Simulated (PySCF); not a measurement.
Gas-phase reaction: 2 GeF3 + Ge2H6 = 2 GeH2 + 2 GeHF3

Energies from PySCF, thermal terms from the rigid-rotor harmonic-oscillator model, ideal gas at 1 bar. † marks an energy on the PBE0/def2-TZVP geometry and frequencies; other levels use their own. 6-31G* has spherical d functions here. Open shells (unrestricted): GeF3 (multiplicity 2); the rest are closed-shell singlets. Ge: all electrons, no relativistic terms. GeF3, GeH2, GeHF3: computed as isolated molecules; such fragments, hydroxides, amides, oligomers or adducts are transient or little studied in the gas. The harmonic model lacks anharmonicity and excited electronic states, which grow with temperature; levels with a mode under 35 cm⁻¹ are left out. Internal rotation in Ge2H6 is treated as a harmonic vibration of one conformer, which makes the entropy rough.

ΔH° and ΔS° at 298 K: HF/6-31G* 66 kJ, 134 J/K; M06-2X/def2-TZVP† 58 kJ, 131 J/K; PBE/def2-SVP 100 kJ, 128 J/K; PBE0/def2-TZVP 96 kJ, 131 J/K; ωB97M-V/def2-TZVP† 62 kJ, 131 J/K; ωB97X-V/def2-TZVP† 73 kJ, 131 J/K.

### Question
With the heat capacities included, give log10 K (1 bar) at 800, 1200, 1600, 2000, 2500 K from HF/6-31G*, M06-2X/def2-TZVP†, PBE/def2-SVP, PBE0/def2-TZVP, ωB97M-V/def2-TZVP†, ωB97X-V/def2-TZVP†.

### Answer
| T (K) | HF/6-31G* | M06-2X/def2-TZVP† | PBE/def2-SVP | PBE0/def2-TZVP | ωB97M-V/def2-TZVP† | ωB97X-V/def2-TZVP† |
|---|---|---|---|---|---|---|
| 800 | 2.6 | 2.9 | 0.0 | 0.4 | 2.6 | 1.9 |
| 1200 | 3.8 | 4.0 | 2.0 | 2.3 | 3.8 | 3.3 |
| 1600 | 4.4 | 4.5 | 2.9 | 3.3 | 4.4 | 4.0 |
| 2000 | 4.7 | 4.8 | 3.5 | 3.8 | 4.6 | 4.4 |
| 2500 | 4.9 | 4.9 | 3.8 | 4.1 | 4.8 | 4.6 |
